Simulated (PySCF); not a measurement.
PySCF job for H4O4Zr, SMILES [OH][Zr]([OH])([OH])[OH], multiplicity 1, TDDFT-PBE/def2-SVPD. Geometry optimised at r2SCAN-D4/def2-SVP. The spin state was assumed, not searched. The isomer is the one that the SMILES or the coordinates give; other isomers of the formula were not compared. The def2 effective core potentials stand for the cores of Zr; spin–orbit coupling is left out. One conformer was computed; it need not be the lowest.

```python
import numpy as np
from pyscf import gto, scf, dft, tdscf

mol = gto.M(
    atom='''
    Zr   -0.00000000    0.00000000   -0.00000000
    O     1.11617293    1.11617293   -1.11617293
    H     1.66861781    1.66861781   -1.66861781
    O    -1.11617293    1.11617293    1.11617293
    H    -1.66861781    1.66861780    1.66861781
    O    -1.11617293   -1.11617293   -1.11617293
    H    -1.66861780   -1.66861781   -1.66861781
    O     1.11617293   -1.11617293    1.11617293
    H     1.66861781   -1.66861780    1.66861781
    ''',
    basis='def2-SVPD',
    ecp={'Zr': 'def2-svp'},
    charge=0,
    spin=0,
    symmetry=True,
    max_memory=1600,
    verbose=4,
)
mf = dft.RKS(mol, xc='pbe').density_fit(auxbasis='def2-universal-jkfit')
mf.grids.level = 3
mf.conv_tol = 1e-9
mf.max_cycle = 100
mf.kernel()
mf.grids = dft.Grids(mol).set(level=1).build(with_non0tab=True)  # coarser grid for the response kernel
td = tdscf.TDDFT(mf)
td.singlet = True
td.nstates = 10
td.conv_tol = 1e-4
td.positive_eig_threshold = 1e-6
td.kernel(x0=td.get_init_guess(mf, 15))
td.analyze()
tt = tdscf.TDA(mf)
tt.singlet = False
tt.nstates = 4
tt.conv_tol = 1e-4
tt.positive_eig_threshold = 1e-6
tt.kernel(x0=tt.get_init_guess(mf, 9))
tt.analyze(verbose=3)
```

It prints:

```
PySCF version 2.14.0

[INPUT] verbose = 4
[INPUT] num. atoms = 9
[INPUT] num. electrons = 48
[INPUT] charge = 0
[INPUT] spin (= nelec alpha-beta = 2S) = 0
[INPUT] symmetry True subgroup None
[INPUT] Mole.unit = angstrom
[INPUT] Symbol           X                Y                Z      unit          X                Y                Z       unit  Magmom
[INPUT]  1 Zr     0.000000000000   0.000000000000   0.000000000000 AA    0.000000000000   0.000000000000   0.000000000000 Bohr   0.0
[INPUT]  2 O      1.116172930000   1.116172930000  -1.116172930000 AA    2.109261145353   2.109261145353  -2.109261145353 Bohr   0.0
[INPUT]  3 H      1.668617810000   1.668617810000  -1.668617810000 AA    3.153230667472   3.153230667472  -3.153230667472 Bohr   0.0
[INPUT]  4 O     -1.116172930000   1.116172930000   1.116172930000 AA   -2.109261145353   2.109261145353   2.109261145353 Bohr   0.0
[INPUT]  5 H     -1.668617810000   1.668617800000   1.668617810000 AA   -3.153230667472   3.153230648574   3.153230667472 Bohr   0.0
[INPUT]  6 O     -1.116172930000  -1.116172930000  -1.116172930000 AA   -2.109261145353  -2.109261145353  -2.109261145353 Bohr   0.0
[INPUT]  7 H     -1.668617800000  -1.668617810000  -1.668617810000 AA   -3.153230648574  -3.153230667472  -3.153230667472 Bohr   0.0
[INPUT]  8 O      1.116172930000  -1.116172930000   1.116172930000 AA    2.109261145353  -2.109261145353   2.109261145353 Bohr   0.0
[INPUT]  9 H      1.668617810000  -1.668617800000   1.668617810000 AA    3.153230667472  -3.153230648574   3.153230667472 Bohr   0.0

nuclear repulsion = 209.407705862728
point group symmetry = Td, use subgroup D2
symmetry origin: [ 2.48648172e-10 -5.84327908e-18  0.00000000e+00]
symmetry axis x: [ 1.00000000e+00  7.49122805e-10 -2.49707473e-10]
symmetry axis y: [-7.49122805e-10  1.00000000e+00  7.49123093e-10]
symmetry axis z: [ 2.49707473e-10 -7.49123093e-10  1.00000000e+00]
num. orbitals of irrep A = 41
num. orbitals of irrep B1 = 39
num. orbitals of irrep B2 = 39
num. orbitals of irrep B3 = 39
number of shells = 64
number of NR pGTOs = 232
number of NR cGTOs = 158
basis = def2-SVPD
ecp = {'Zr': 'def2-svp'}


******** <class 'pyscf.df.df_jk.DFSymAdaptedRKS'> ********
method = DFSymAdaptedRKS
initial guess = minao
damping factor = 0
level_shift factor = 0
DIIS = <class 'pyscf.scf.diis.CDIIS'>
diis_start_cycle = 1
diis_space = 8
diis_damp = 0
SCF conv_tol = 1e-09
SCF conv_tol_grad = None
SCF max_cycles = 100
direct_scf = False
XC library pyscf.dft.libxc version 7.1.2
    S. Lehtola, C. Steigemann, M. J. T. Oliveira, and M. A. L. Marques,  SoftwareX 7, 1–5 (2018)
XC functionals = pbe
    J. P. Perdew, K. Burke, and M. Ernzerhof,  Phys. Rev. Lett. 77, 3865 (1996)
    J. P. Perdew, K. Burke, and M. Ernzerhof,  Phys. Rev. Lett. 78, 1396 (1997)
    J. P. Perdew, K. Burke, and M. Ernzerhof,  Phys. Rev. Lett. 77, 3865 (1996)
    J. P. Perdew, K. Burke, and M. Ernzerhof,  Phys. Rev. Lett. 78, 1396 (1997)
radial grids:
    Treutler-Ahlrichs [JCP 102, 346 (1995); DOI:10.1063/1.469408] (M4) radial grids

becke partition: Becke, JCP 88, 2547 (1988); DOI:10.1063/1.454033
pruning grids: <function nwchem_prune>
grids dens level: 3
symmetrized grids: True
atomic radii adjust function: <function treutler_atomic_radii_adjust>
small_rho_cutoff = 0
Freeze 0 electrons in irreps []
    48 free electrons in irreps A B1 B2 B3
Set gradient conv threshold to 3.16228e-05
Initial guess from minao.
tot grids = 117952
init E= -343.979023122242
HOMO (B2) = -0.611324679086865  LUMO (A) = -0.437743740257104  gap/eV = 4.72338
cycle= 1 E= -349.437058162568  delta_E= -5.46  |g|= 1.63  |ddm|= 6.82
HOMO (B2) = -0.0495762217436573  LUMO (A) = 0.0176551098682722  gap/eV = 1.82946
cycle= 2 E= -347.712372750692  delta_E= 1.72  |g|= 3.27  |ddm|= 4.81
HOMO (B1) = -0.288418689693648  LUMO (A) = -0.0321405035081384  gap/eV = 6.97368
cycle= 3 E= -350.04985625168  delta_E= -2.34  |g|= 0.537  |ddm|= 4.44
HOMO (B2) = -0.253399735299497  LUMO (A) = -0.0375171533423846  gap/eV = 5.87446
cycle= 4 E= -350.072467495083  delta_E= -0.0226  |g|= 0.457  |ddm|= 1.39
HOMO (B2) = -0.253443481143865  LUMO (A) = -0.0272719637824375  gap/eV = 6.15444
cycle= 5 E= -350.118454586296  delta_E= -0.046  |g|= 0.0207  |ddm|= 0.439
HOMO (B2) = -0.255639014967764  LUMO (A) = -0.0283408107193347  gap/eV = 6.18510
cycle= 6 E= -350.118541298801  delta_E= -8.67e-05  |g|= 0.0044  |ddm|= 0.0628
HOMO (B2) = -0.256030585404094  LUMO (A) = -0.0284974156668906  gap/eV = 6.19149
cycle= 7 E= -350.118545068201  delta_E= -3.77e-06  |g|= 0.000621  |ddm|= 0.00597
HOMO (B2) = -0.256025933658186  LUMO (A) = -0.0284910931072856  gap/eV = 6.19154
cycle= 8 E= -350.118545174709  delta_E= -1.07e-07  |g|= 1.63e-05  |ddm|= 0.000929
HOMO (B2) = -0.256024929794304  LUMO (A) = -0.0284908086343168  gap/eV = 6.19152
cycle= 9 E= -350.118545174785  delta_E= -7.62e-11  |g|= 2.66e-06  |ddm|= 3.65e-05
HOMO (B2) = -0.25602499240927  LUMO (A) = -0.0284909369092795  gap/eV = 6.19152
Extra cycle  E= -350.118545174778  delta_E= 7.16e-12  |g|= 5.88e-06  |ddm|= 1.46e-05
converged SCF energy = -350.118545174778
tot grids = 38816
Overwritten attributes  positive_eig_threshold  of <class 'pyscf.tdscf.rks.CasidaTDDFT'>


******** <class 'pyscf.tdscf.rks.CasidaTDDFT'> for <class 'pyscf.df.df_jk.DFSymAdaptedRKS'> ********
nstates = 10 singlet
deg_eia_thresh = 1.000e-03
wfnsym = None
conv_tol = 0.0001
eigh lindep = 1e-12
eigh level_shift = 0
eigh max_cycle = 100


Excitation energies (eV)
[6.20944978 6.20944978 6.20944978 6.76266762 6.76266763 6.76266763
 6.76403838 6.76403838 6.76403838 6.81654104]

** Singlet excitation energies and oscillator strengths **
Excited State   1:   B3      6.20945 eV    199.67 nm  f=0.0000
      24 -> 25       -0.70648
Excited State   2:   B2      6.20945 eV    199.67 nm  f=0.0000
      23 -> 25       -0.70648
Excited State   3:   B1      6.20945 eV    199.67 nm  f=0.0000
      22 -> 25        0.70648
Excited State   4:   B1      6.76267 eV    183.34 nm  f=0.0176
      19 -> 25       -0.64238
      22 -> 26       -0.13462
      23 -> 30        0.18306
      24 -> 29        0.18306
Excited State   5:   B3      6.76267 eV    183.34 nm  f=0.0176
      21 -> 25       -0.64238
      22 -> 29       -0.18306
      23 -> 28       -0.18306
Excited State   6:   B2      6.76267 eV    183.34 nm  f=0.0176
      20 -> 25        0.64238
      22 -> 30       -0.18306
      23 -> 27       -0.13461
      24 -> 28        0.18306
Excited State   7:   B3      6.76404 eV    183.30 nm  f=0.0000
      24 -> 26       -0.49280
      24 -> 27        0.49261
Excited State   8:  ???      6.76404 eV    183.30 nm  f=0.0000
      23 -> 26       -0.67301
      23 -> 27       -0.18047
Excited State   9:  ???      6.76404 eV    183.30 nm  f=0.0000
      22 -> 26       -0.18021
      22 -> 27       -0.67308
Excited State  10:    A      6.81654 eV    181.89 nm  f=0.0000
      22 -> 28       -0.40824
      23 -> 29        0.40824
      24 -> 30       -0.40824

** Transition electric dipole moments (AU) **
state          X           Y           Z        Dip. S.      Osc.
  1         0.0000      0.0000     -0.0000      0.0000      0.0000
  2        -0.0000      0.0000     -0.0000      0.0000      0.0000
  3         0.0000     -0.0000      0.0000      0.0000      0.0000
  4         0.0000     -0.0000     -0.3259      0.1062      0.0176
  5        -0.3259     -0.0000      0.0000      0.1062      0.0176
  6         0.0000      0.3259      0.0000      0.1062      0.0176
  7         0.0000     -0.0000     -0.0000      0.0000      0.0000
  8        -0.0000     -0.0000     -0.0000      0.0000      0.0000
  9         0.0000     -0.0000     -0.0000      0.0000      0.0000
 10        -0.0000      0.0000      0.0000      0.0000      0.0000

WARN: ECP detected. Skipping calculation of transition velocity and magnetic dipole moments, which have not yet been implemented.

Overwritten attributes  positive_eig_threshold  of <class 'pyscf.tdscf.rks.TDA'>


******** <class 'pyscf.tdscf.rks.TDA'> for <class 'pyscf.df.df_jk.DFSymAdaptedRKS'> ********
nstates = 4 triplet
deg_eia_thresh = 1.000e-03
wfnsym = None
conv_tol = 0.0001
eigh lindep = 1e-12
eigh level_shift = 0
eigh max_cycle = 100


Excitation energies (eV)
[6.12411941 6.12411942 6.12411942 6.49322779]

** Triplet excitation energies and oscillator strengths **
Excited State   1:   B1      6.12412 eV    202.45 nm  f=0.0000
Excited State   2:   B2      6.12412 eV    202.45 nm  f=0.0000
Excited State   3:   B3      6.12412 eV    202.45 nm  f=0.0000
Excited State   4:   B1      6.49323 eV    190.94 nm  f=0.0000
```

The run converged.

Cost: roughly 60 core-seconds.
